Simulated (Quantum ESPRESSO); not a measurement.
## Worked example: self-consistent single point of a (110) slab of W (cut from a parent of space group no. 229; 3 atoms in the cell) in Quantum ESPRESSO

Computed with PBE, SSSP 1.1.2 efficiency (PBE) pseudopotentials (plane waves; Quantum ESPRESSO).

The input file:

```fortran
&control
 calculation = 'scf'
 prefix = 'W'
 outdir = './tmp'
 pseudo_dir = './'
 tprnfor = .true.
 tstress = .true.
/
&system
 ibrav = 0
 nat = 3
 ntyp = 1
 ecutwfc = 40
 ecutrho = 320
 occupations = 'smearing'
 smearing = 'fermi-dirac'
 degauss = 0.0073499
/
&electrons
 conv_thr = 1.0e-11
 mixing_beta = 0.3
/
ATOMIC_SPECIES
W    183.8400  W_pbe_v1.2.uspp.F.UPF
ATOMIC_POSITIONS crystal
W     0.0000000000    0.0000000000    0.3794740000
W     1.0000000000    0.5000000000    0.5000000000
W     0.0000000000    0.0000000000    0.6205260000
K_POINTS automatic
9 9 1  0 0 0
CELL_PARAMETERS angstrom
   2.7229571898    -0.0000000417     0.0000000000
  -3.6306090873     2.5672288766     0.0000000000
   0.0000000000     0.0000000000    18.4466010000
```

Output, abridged:

```
     Message from routine setup:
     using ibrav=0 with symmetry is DISCOURAGED, use correct ibrav instead
     G-vector sticks info
     --------------------
     sticks:   dense  smooth     PW     G-vecs:    dense   smooth      PW
     Sum         631     315    129                84109    29687    6939

     bravais-lattice index     =            0
     lattice parameter (alat)  =       5.1456  a.u.
     unit-cell volume          =     870.1985 (a.u.)^3
     number of atoms/cell      =            3
     number of atomic types    =            1
     number of electrons       =        42.00
     number of Kohn-Sham states=           25
     kinetic-energy cutoff     =      40.0000  Ry
     charge density cutoff     =     320.0000  Ry
     scf convergence threshold =      1.0E-11
     mixing beta               =       0.3000
     number of iterations used =            8  plain     mixing
     Exchange-correlation= SLA  PW   PBE  PBE
                           (   1   4   3   4   0   0   0)

     crystal axes: (cart. coord. in units of alat)
               a(1) = (   1.000000  -0.000000   0.000000 )
               a(2) = (  -1.333333   0.942809   0.000000 )
               a(3) = (   0.000000   0.000000   6.774473 )

     reciprocal axes: (cart. coord. in units 2 pi/alat)
               b(1) = (  1.000000  1.414213 -0.000000 )
               b(2) = (  0.000000  1.060660 -0.000000 )
               b(3) = ( -0.000000 -0.000000  0.147613 )

     ./W_pbe_v1.2.uspp.F.UPF
     Pseudo is Ultrasoft + core correction, Zval = 14.0
     Using radial grid of  923 points,  8 beta functions with:
     Q(r) pseudized with  6 coefficients,  rinner =    1.350   1.350   1.350
                                                       1.350   1.350   1.350
                                                       1.350

     atomic species   valence    mass     pseudopotential
     W                14.00   183.84000     W ( 1.00)

      4 Sym. Ops., with inversion, found

   Cartesian axes

     site n.     atom                  positions (alat units)
         1        W      tau(   1) = (   0.0000000   0.0000000   2.5707365  )
         2        W      tau(   2) = (   0.3333334   0.4714045   3.3872367  )
         3        W      tau(   3) = (   0.0000000   0.0000000   4.2037369  )

     number of k points=    41  Fermi-Dirac smearing, width (Ry)=  0.0073
                       cart. coord. in units 2pi/alat
        k(    1) = (   0.0000000   0.0000000   0.0000000), wk =   0.0246914
        k(    2) = (   0.0000000   0.1178511   0.0000000), wk =   0.0493827
        k(    3) = (   0.0000000   0.2357022   0.0000000), wk =   0.0493827
   [... 38 lines left out ...]

     Dense  grid:    84109 G-vectors     FFT dimensions: (  30,  48, 200)

     Smooth grid:    29687 G-vectors     FFT dimensions: (  24,  36, 144)

     Initial potential from superposition of free atoms

     starting charge      41.6990, renormalised to      42.0000

     negative rho (up, down):  1.860E-01 0.000E+00

     Self-consistent Calculation

     iteration #  1     ecut=    40.00 Ry     beta= 0.30
     Davidson diagonalization with overlap
     ethr =  1.00E-02,  avg # of iterations =  2.0

     negative rho (up, down):  1.874E-01 0.000E+00

     total energy              =    -477.11299815 Ry
     estimated scf accuracy    <       0.43618633 Ry

     iteration #  2     ecut=    40.00 Ry     beta= 0.30
     Davidson diagonalization with overlap
     ethr =  1.04E-03,  avg # of iterations =  4.4

     negative rho (up, down):  1.877E-01 0.000E+00

     total energy              =    -477.07617499 Ry
     estimated scf accuracy    <       1.57484959 Ry

     iteration #  3     ecut=    40.00 Ry     beta= 0.30
     Davidson diagonalization with overlap
     ethr =  1.04E-03,  avg # of iterations =  3.0

     negative rho (up, down):  1.897E-01 0.000E+00

     total energy              =    -477.19182465 Ry
     estimated scf accuracy    <       0.05317663 Ry

   [... 12 blocks of this kind left out ...]

     iteration # 16     ecut=    40.00 Ry     beta= 0.30
     Davidson diagonalization with overlap
     ethr =  3.51E-13,  avg # of iterations =  3.7

     negative rho (up, down):  1.927E-01 0.000E+00

     total energy              =    -477.19965911 Ry
     estimated scf accuracy    <          2.0E-11 Ry

     iteration # 17     ecut=    40.00 Ry     beta= 0.30
     Davidson diagonalization with overlap
     ethr =  1.00E-13,  avg # of iterations =  1.7

     negative rho (up, down):  1.927E-01 0.000E+00

     End of self-consistent calculation

          k = 0.0000 0.0000 0.0000 (  3675 PWs)   bands (ev):

   -68.8270 -68.6317 -68.6180 -33.5042 -33.0036 -32.7223 -32.5346 -32.4593
   -32.3504 -32.2822 -32.1505 -32.1503  -3.4387  -1.3433  -0.7505   2.0918
     3.1905   3.7500   3.8848   4.1097   4.6456   5.0625   5.9241   7.1727
     7.4959

          k = 0.0000 0.1179 0.0000 (  3698 PWs)   bands (ev):

   -68.8170 -68.6234 -68.6111 -33.4701 -33.0425 -32.7366 -32.5898 -32.5203
   -32.3754 -32.3614 -32.2028 -32.1983  -3.0095  -0.9286  -0.3030   2.1767
     3.2438   3.4487   3.8030   4.1561   4.5362   5.1231   5.5727   7.0316
     7.1595

   [... 39 blocks of this kind left out ...]

     the Fermi energy is     5.3591 ev

!    total energy              =    -477.19965911 Ry
     estimated scf accuracy    <          3.2E-12 Ry
     smearing contrib. (-TS)   =      -0.00670727 Ry
     internal energy E=F+TS    =    -477.19295183 Ry

     The total energy is F=E-TS. E is the sum of the following terms:
     one-electron contribution =   -2222.30188637 Ry
     hartree contribution      =    1110.18123228 Ry
     xc contribution           =    -123.50806087 Ry
     ewald contribution        =     758.43576312 Ry

     convergence has been achieved in  17 iterations

     negative rho (up, down):  1.927E-01 0.000E+00

     Forces acting on atoms (cartesian axes, Ry/au):

     atom    1 type  1   force =     0.00000000    0.00000000    0.00461134
     atom    2 type  1   force =     0.00000000    0.00000000    0.00000000
     atom    3 type  1   force =     0.00000000    0.00000000   -0.00461134

     Total force =     0.006521     Total SCF correction =     0.000009

     negative rho (up, down):  1.927E-01 0.000E+00
          total   stress  (Ry/bohr**3)                   (kbar)     P=      -31.00
  -0.00022992  -0.00004989   0.00000000          -33.82       -7.34        0.00
  -0.00004989  -0.00026521   0.00000000           -7.34      -39.01        0.00
   0.00000000   0.00000000  -0.00013714            0.00        0.00      -20.17

   JOB DONE.
```

The run converged in 17 iterations.

The starting cell has typed, rounded lattice constants, without a prior relaxation at this level. The slab is cut from that crystal, and its faces are unrelaxed. Its lattice was rescaled by up to half a per cent. Spin polarisation is off.

Cost on one core of a shared machine: roughly 2 min.
